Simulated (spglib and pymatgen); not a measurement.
The cell below is in an arbitrary setting: basis, origin, orientation and order of atoms are not standard.

```
CeSi2Ru3
1.0
    0.00000     0.00000     3.60081
   -2.81489     4.87554     3.60081
   -5.62979     0.00000     3.60081
Ce Ru Si
1 3 2
Cartesian
 -5.25856   4.60085   7.32948
 -3.85111   2.16308   5.52908
 -6.66601   2.16308   5.52908
 -8.07345   4.60085   9.12989
 -2.44361   2.97564   3.72864
 -5.25853   1.35048   7.32945
```

**Question.** Reduce this cell to its standard setting and name the space group.

**Answer.** Hexagonal, point group 6/mmm, Pearson symbol hP6; the primitive cell holds 6 atoms. Sites, in one of the equivalent choices of origin:

Space group P6/mmm (No. 191); a = 5.630 Å, b = 5.630 Å, c = 3.601 Å, α = 90.00°, β = 90.00°, γ = 120.00°

| atom | site | symmetry | x | y | z |
|---|---|---|---|---|---|
| Ce | 1a | 6/mmm | 0.0000 | 0.0000 | 0.0000 |
| Si | 2c | -6m2 | 0.3333 | 0.6667 | 0.0000 |
| Ru | 3g | mmm | 0.5000 | 0.5000 | 0.5000 |

Structure: Materials Project mp-30043, relaxed with DFT. By spglib and pymatgen, symprec 0.01 Å.
